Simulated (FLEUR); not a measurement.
FLEUR run on TlCl (P1, 2 atoms in the cell): self-consistent single point.

Method of the run: PBE, all-electron FLAPW (FLEUR), scalar-relativistic valence run with FLEUR.

The change in words: atoms moved at random. Reference geometry:
```
TlCl
1.0
    3.84000     0.00000     0.00000
    0.00000     3.84000     0.00000
    0.00000     0.00000     3.84000
Tl Cl
1 1
Direct
  0.00000   0.00000   0.00000
  0.50000   0.50000   0.50000
```

Reference input (self-consistent single point, DFT, PBE, all-electron FLAPW (FLEUR), scalar-relativistic valence): Kmax = 3.8 1/bohr; GmaxXC = 15.2 1/bohr; xcFunctional = pbe; jspins = 1; l_soc = F; mode = hist; fermiSmearingEnergy = 0.00073499 Htr; mesh (inpgen div1-3) = 7 7 7; inpgen gamma flag = false; Gmax = 15.2 1/bohr; numbands = 0; maxIterBroyd = 25. This run's input differs from it in these lines:

```diff
@@ -10,4 +10,4 @@
 2
-81 0.0000000000 0.0000000000 0.0000000000
-17 0.5000000000 0.5000000000 0.5000000000
+81 0.0045340000 0.0060180000 -0.0009610000
+17 0.4954660000 0.4939820000 0.5009610000
 
@@ -76,3 +76,3 @@
       <atomGroup species="Thallium (Tl)">
-         <relPos label="                   1">.0000000000 .0000000000 .0000000000</relPos>
+         <relPos label="                   1">.0045340000 .0060180000 -.0009610000</relPos>
          <force calculate="T" relaxXYZ="TTT"/>
@@ -80,3 +80,3 @@
       <atomGroup species="Chlorine (Cl)">
-         <relPos label="                   2">1.000/2.000 1.000/2.000 1.000/2.000</relPos>
+         <relPos label="                   2">.4954660000 .4939820000 -.4990390000</relPos>
          <force calculate="T" relaxXYZ="TTT"/>
```

Output, abridged:

```
 Iteration:     1   Distance:       6.60625273 me/bohr^3
 Iteration:     2   Distance:       5.91075023 me/bohr^3
 Iteration:     3   Distance:       2.66354352 me/bohr^3
 Iteration:     4   Distance:       2.23567775 me/bohr^3
 Iteration:     5   Distance:       1.09173229 me/bohr^3
   [... 7 lines left out ...]
 Iteration:    13   Distance:       0.00021632 me/bohr^3
 Iteration:    14   Distance:       0.00005578 me/bohr^3
 Iteration:    15   Distance:       0.00005965 me/bohr^3
 Iteration:    16   Distance:       0.00000752 me/bohr^3
 Reset of history
 Run finished successfully
 Stop message:
   Structural relaxation: new displacements generated

[file out, last iteration]
             iter=     17
[...]
          total density-effective poten   -3.6771650514E+04
          total charge density-energy d   -4.1020551116E+02
 Updated energy parameters for spin:           1
[...]
 fermi energy and band-weighting factors:

[...]
FERMIE:
          first approx. to ef    (T=0)  :   0.113439 htr   (energy of the highest occ. eigenvalue)
          number of occ. states  (T=0)  :       1720
          first approx. to seigv (T=0)  :  -2.838337 htr
          sum of weights of occ. states :  10.000000
          sum of semicore charge        :   0.000000 e
FERHIS:  Fermi-Energy by histogram:
          bandgap                     :   0.095950 htr
   [... lines left out ...]
          charge neutrality (T=0)     :   0.000000    (zero if the highest occ. eigenvalue is "entirely" occupied)
 Direct bandgap for spin            1 :    9.6040679500386625E-002  Htr
 ---->    free energy=                    -20750.4928653129 htr
   [... lines left out ...]
      extrapolation for T->0
 ---->    total electron energy=          -20750.4928653129 htr
 ***** TOTAL FORCES ON ATOMS *****
 TOTAL FORCE FOR ATOM TYPE=  1  X=  0.033   Y=  0.044   Z= -0.007
                       FX_TOT=-0.000196 FY_TOT=-0.000259 FZ_TOT= 0.000042
 TOTAL FORCE FOR ATOM TYPE=  2  X=  3.595   Y=  3.585   Z= -3.621
                       FX_TOT= 0.000188 FY_TOT= 0.000250 FZ_TOT=-0.000040
```

The run converged in 16 iterations. FLEUR gives forces in its relaxation mode, with a further iteration, so its stop message speaks of a relaxation. Against the reference run the free energy stays essentially unchanged (within 1 meV/atom), the largest force goes from 0.000 to 0.017 eV/Å and the gap on the mesh moves little (2.610 to 2.611 eV).

The starting cell has typed, rounded lattice constants, without a prior relaxation at this level. For this run, on top of that: atoms moved at random. Spin-orbit coupling is off. Values depend on the basis (sphere radii, cutoffs, local orbitals), which need not be converged.

Cost on one core of a shared machine: roughly 10 min.
